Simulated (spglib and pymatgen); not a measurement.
```yaml
crystal:
  lattice:
    - [-4.16993, 4.16993, 3.37533]
    - [4.16993, -4.16993, 3.37533]
    - [4.16993, 4.16993, -3.37533]
  atoms:
    - { symbol: Sr, position: [0.00000, 0.00000, 0.00000] }
    - { symbol: Ga, position: [0.50000, 0.00000, 0.50000] }
    - { symbol: Ga, position: [0.00000, 0.50000, 0.50000] }
    - { symbol: Te, position: [0.92228, 0.42228, 0.84456] }
    - { symbol: Te, position: [0.42228, 0.57772, 0.50000] }
    - { symbol: Te, position: [0.57772, 0.07772, 0.15544] }
    - { symbol: Te, position: [0.07772, 0.92228, 0.50000] }
```

Q: Write the same structure as an XYZ file.

A: 
```xyz
7
Lattice="-4.1699 4.1699 3.3753 4.1699 -4.1699 3.3753 4.1699 4.1699 -3.3753" Properties=species:S:1:pos:R:3 pbc="T T T"
Sr     0.0000     0.0000     0.0000
Ga     0.0000     4.1699     0.0000
Ga     4.1699     0.0000     0.0000
Te     1.4368     5.6067     1.6877
Te     2.7331     1.4368     1.6877
Te    -1.4368     2.7331     1.6877
Te     5.6067    -1.4368     1.6877
```

Structure: Materials Project mp-33880, relaxed with DFT. (spglib and pymatgen; tolerance 0.01 Å.)
